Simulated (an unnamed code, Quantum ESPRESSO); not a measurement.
# RbBr (Pm-3m): phonons by linear response, part 2 of 2

Aim: the phonon dispersion of RbBr (Pm-3m), checked by a second program.

Quantum ESPRESSO 7.5; DFT LDA, scalar-relativistic, plane waves, JTH PAW pseudopotentials.

So far. Step 9 (Zone-centre analysis): The rule moves no optical mode by more than 0.1 cm⁻¹. Step 12 (Modes along a direction of q (1 0 0)): The field moves one mode, from 89 to 130 cm⁻¹; the others stay. The relaxed cell has a = 3.978 Å (conventional setting).

**14. A changed mass**

Force constants don't depend on the masses, so an isotope effect costs no new response.

matdyn.in

```
&input
   asr = 'crystal'
   flfrc = 'x.fc'
   flfrq = 'x.freq'
   flvec = 'x.modes'
   q_in_band_form = .true.
   q_in_cryst_coord = .true.
   amass(1) = 85.468
   amass(2) = 159.808
/
8
  0.0000000   0.0000000   0.0000000   8  ! GAMMA
  0.0000000   0.5000000   0.0000000   8  ! X
  0.5000000   0.5000000   0.0000000   8  ! M
  0.0000000   0.0000000   0.0000000   8  ! GAMMA
  0.5000000   0.5000000   0.5000000   8  ! R
  0.0000000   0.5000000   0.0000000   1  ! X
  0.5000000   0.5000000   0.5000000   8  ! R
  0.5000000   0.5000000   0.0000000   1  ! M
```

Command:

```sh
$ matdyn.x -in matdyn.in > matdyn.out
```

Read from the output:

```yaml
lowest_frequency_on_the_path: 0 cm⁻¹
```

Matdyn.x, sum rule crystal. Phonon branches along the path, in cm⁻¹:

| point | branch 1 | branch 2 | branch 3 | branch 4 | branch 5 | branch 6 |
| --- | --- | --- | --- | --- | --- | --- |
| Γ | 0 | 0 | 0 | 76 | 76 | 112 |
| halfway | 27 | 27 | 49 | 70 | 70 | 109 |
| X | 46 | 46 | 58 | 58 | 74 | 104 |
| halfway | 44 | 53 | 56 | 59 | 80 | 95 |
| M | 42 | 53 | 53 | 54 | 91 | 91 |
| halfway | 33 | 37 | 61 | 65 | 85 | 93 |
| Γ | 0 | 0 | 0 | 76 | 76 | 112 |
| halfway | 44 | 44 | 63 | 79 | 79 | 84 |
| R | 65 | 65 | 65 | 80 | 80 | 80 |
| halfway | 52 | 54 | 57 | 68 | 80 | 90 |
| X | 46 | 46 | 58 | 58 | 74 | 104 |
| jump to R | 65 | 65 | 65 | 80 | 80 | 80 |
| halfway | 55 | 57 | 57 | 68 | 87 | 87 |
| M | 42 | 53 | 53 | 54 | 91 | 91 |

The top of the path falls from 130 to 112 cm⁻¹, a ratio of 0.86; a mode of that atom alone would give 0.71.

**15. The same in the unnamed code**

The same cell goes through another code, with its own cutoff. The potentials differ. Its k mesh is centred on Γ.

This step: DFT LDA, scalar-relativistic, plane waves, PseudoDojo norm-conserving pseudopotentials (unnamed code).

input.yaml

```yaml
crystal:
  lattice:
    - [3.9782632111, 0.0, 0.0]
    - [0.0, 3.9782632111, 0.0]
    - [0.0, 0.0, 3.9782632111]
  atoms:
    - { symbol: Rb, position: [0.0, 0.0, 0.0] }
    - { symbol: Br, position: [0.5, 0.5, 0.5] }
kpoints:
  mp_grid: { grid: [6, 6, 6] }
hamiltonian:
  xc: lda
  pseudopotentials: { kind: nc, accuracy: standard }
scf:
  occupations: { method: fixed }
output:
  eigenvalues: true
phonons:
  method: dfpt
  dielectric: true
  rigid_motions: translations
  qmesh: [2, 2, 2]
  temperatures: { t_max: 1000, t_step: 50 }
  qpath:
    path:
      - [[0.0, 0.0, 0.0], [0.0, 0.5, 0.0], [0.5, 0.5, 0.0], [0.0, 0.0, 0.0], [0.5, 0.5, 0.5], [0.0, 0.5, 0.0]]
      - [[0.5, 0.5, 0.5], [0.5, 0.5, 0.0]]
    npoints: 12
```

Command:

```sh
$ dft run input.yaml --threads 2 --pin off --max-ram 4096MiB --backend cpu --events-out ev --progress --plain --runs-dir out
```

Wall time 31 s (2 threads); peak memory 0.46 GiB; 61 s of CPU time.

Numbers from this step:

```yaml
gap_on_the_k_mesh: 4.077 eV
sum_rule_residual_before_enforcement: 2.45e-4 eV/Å²
miss_of_the_charge_sum_rule: 0.003839 e
estimated_error_of_the_dielectric_tensor: 0.008030
estimated_error_of_the_born_charges: 0.01220 e
mean_frequency: 74.6 cm⁻¹
debye_temperature_second_moment: 144 K
logarithmic_mean_frequency: 71.3 cm⁻¹
highest_optical_zone_centre_mode_no_lo_to_term: 86.61 cm⁻¹
lowest_optical_zone_centre_mode: 86.61 cm⁻¹
mean_high_frequency_dielectric_constant: 3.152
largest_born_charge_in_size_third_of_the_trace: 1.228 e
mean_static_dielectric_constant: 6.957
highest_mode_moved_by_the_lo_to_term: 128.7 cm⁻¹
```

Transverse modes. Lines of the infrared spectrum (strongest = 100):

```csv
position (cm⁻¹),label,"IR intensity ((D/Å)²/amu), degenerate modes summed, relative"
87,T1u,100
```

**16. The two compared: QE JTH and the unnamed code, PseudoDojo**

Worked out from the results:

```yaml
root_mean_square_difference: 1.6 cm⁻¹
largest_difference: 2.27 cm⁻¹
root_mean_square_difference_on_the_path: 1.4 cm⁻¹
largest_difference_on_the_path: 2.3 cm⁻¹
```

The 12 of 21 modes that differ most. Frequencies side by side:

| q (reciprocal lattice) | mode | QE JTH (cm⁻¹) | unnamed code, PseudoDojo (cm⁻¹) |
| --- | --- | --- | --- |
| 0 0 0 | 4 | 88.85 | 86.61 |
| 0 0 0 | 5 | 88.85 | 86.61 |
| 0 0 0 | 6 | 88.85 | 86.61 |
| 0 0 -0.5 | 1 | 57.85 | 56.25 |
| 0 0 -0.5 | 2 | 57.85 | 56.25 |
| 0 0 -0.5 | 3 | 64.86 | 63.31 |
| 0 0 -0.5 | 4 | 64.86 | 63.31 |
| 0 -0.5 -0.5 | 1 | 53.92 | 52.27 |
| 0 -0.5 -0.5 | 2 | 59.01 | 57.19 |
| 0 -0.5 -0.5 | 5 | 105 | 102.8 |
| 0 -0.5 -0.5 | 6 | 105 | 102.8 |
| -0.5 -0.5 -0.5 | 1 | 79.93 | 78.54 |

The two runs side by side. Further quantities:

```csv
quantity,QE JTH,"unnamed code, PseudoDojo"
mean ε∞,3.148,3.152
"largest Born charge in size (e; the first before, the second after the charge sum rule)",1.225,1.228
```

At the solved wavevectors the largest difference (acoustic modes at Γ apart) is 2 % of the highest mode.

**17. What came out**

| Quantity | Value |
| --- | --- |
| space group after relaxation | Pm-3m |
| volume per atom | 31.5 Å³ |
| gap on the k-mesh | 4.06 eV |
| highest optical zone-centre mode (no LO-TO term) | 88.8 cm⁻¹ |
| highest mode moved by the LO-TO term | 129.9 cm⁻¹ |
| mean high-frequency dielectric constant | 3.15 |
| largest Born charge in size (third of the trace) | 1.22 e |
| mean static dielectric constant | 6.74 |
| q mesh | 2×2×2 |
| lowest mode on the q mesh (acoustic ones at the zone centre apart) | 53.9 cm⁻¹ |
| zero-point energy per atom | 14.1 meV |
| heat capacity at 300 K | 24.6 J/(mol atoms K) |
| vibrational entropy at 300 K | 51.4 J/(mol atoms K) |
| imaginary modes on the q mesh | none |
| largest difference from the unnamed code, PseudoDojo | 2.27 cm⁻¹ |

RbBr (Pm-3m) is dynamically stable on the 2×2×2 mesh; its spectrum reaches 130 cm⁻¹. At the LDA level the optical modes of RbBr (Pm-3m) at the zone centre (no LO-TO term) lie at 89 cm⁻¹. Along the directions run, the highest mode that the macroscopic field moves lies at 130 cm⁻¹. Lattice motion raises the mean dielectric constant from 3.148 to 6.740. The Born charge of Br is -1.225 e against a formal charge of -1, somewhat above it. The Lyddane-Sachs-Teller relation holds: (ωLO/ωTO)² is 2.14 and ε₀/ε∞ is 2.14. QE JTH and the unnamed code, PseudoDojo differ by 1.6 cm⁻¹ in the root mean square and by 2.3 cm⁻¹ at most, 2.2 % of the highest mode compared (acoustic modes at Γ left out; ph.x's values are those before the sum rule); the two use different potentials, and the cell was not relaxed for the second set. These are harmonic frequencies at zero temperature: anharmonic shifts and linewidths and thermal expansion are left out. The q mesh stands for a supercell only 8.0 Å across, so branches between the solved wavevectors are rough. The structure comes from a database and need not be the phase that is stable at ambient conditions.

[Host names and launcher messages were left out of these logs when they were recorded.]

[Logs are printed without paths, hosts, clocks, repeated set-up lines and the standing remarks that a program may print on its own settings, such as how far it seeks lower states.]

[Hosts, paths, dates, database ids (printed as entryN), source tags and the programs' standing remarks are cut or masked in the printed files.]
